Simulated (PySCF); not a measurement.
Gas-phase reaction: CSe2 + 5 C3H8 ⇌ 2 Se(CH3)2 + 4 C3H7 (n-propyl)

Energies from PySCF (xtb for GFN2), thermal terms from the rigid-rotor harmonic-oscillator model, ideal gas at 1 bar. † marks an energy on the PBE0/def2-TZVP geometry and frequencies; other levels use their own. CCSD(T) freezes the core. Open shells (unrestricted): C3H7 (n-propyl) (multiplicity 2); the rest are closed-shell singlets. GFN2 has no spin-polarisation term. B3LYP is the form with VWN-RPA correlation. Se: all electrons, no relativistic terms. No R ln 2 is added for the mirror-image form of C3H7 (n-propyl). CCSD(T) isn't extrapolated to the basis-set limit. The harmonic model lacks anharmonicity and excited electronic states, which grow with temperature; levels with a mode under 35 cm⁻¹ are left out. Internal rotation in C3H8, Se(CH3)2, C3H7 (n-propyl) is treated as a harmonic vibration of one conformer, which makes the entropy rough. Warning, point group unlike the PBE0 one: C3H7 (n-propyl) (GFN2-xTB).

ΔH° and ΔS° at 298 K: B3LYP/def2-TZVP† 664 kJ, 148 J/K; BLYP/def2-TZVP† 685 kJ, 148 J/K; CCSD(T)/def2-SVP† 736 kJ, 148 J/K; GFN2-xTB 917 kJ, 178 J/K; HF/def2-TZVP† 422 kJ, 148 J/K.

Q: With the heat capacities included, give log10 K (1 bar) at 600, 1400, 1600, 1800, 2500 K from B3LYP/def2-TZVP†, BLYP/def2-TZVP†, CCSD(T)/def2-SVP†, GFN2-xTB, HF/def2-TZVP†.

A: 
```json
[
 {"T (K)": "600", "B3LYP/def2-TZVP†": "-49.6", "BLYP/def2-TZVP†": "-51.4", "CCSD(T)/def2-SVP†": "-55.8", "GFN2-xTB": "-70.0", "HF/def2-TZVP†": "-28.6"},
 {"T (K)": "1400", "B3LYP/def2-TZVP†": "-15.6", "BLYP/def2-TZVP†": "-16.4", "CCSD(T)/def2-SVP†": "-18.3", "GFN2-xTB": "-23.1", "HF/def2-TZVP†": "-6.6"},
 {"T (K)": "1600", "B3LYP/def2-TZVP†": "-12.4", "BLYP/def2-TZVP†": "-13.1", "CCSD(T)/def2-SVP†": "-14.7", "GFN2-xTB": "-18.7", "HF/def2-TZVP†": "-4.5"},
 {"T (K)": "1800", "B3LYP/def2-TZVP†": "-9.9", "BLYP/def2-TZVP†": "-10.5", "CCSD(T)/def2-SVP†": "-11.9", "GFN2-xTB": "-15.2", "HF/def2-TZVP†": "-2.8"},
 {"T (K)": "2500", "B3LYP/def2-TZVP†": "-4.2", "BLYP/def2-TZVP†": "-4.7", "CCSD(T)/def2-SVP†": "-5.7", "GFN2-xTB": "-7.5", "HF/def2-TZVP†": "0.8"}
]
```
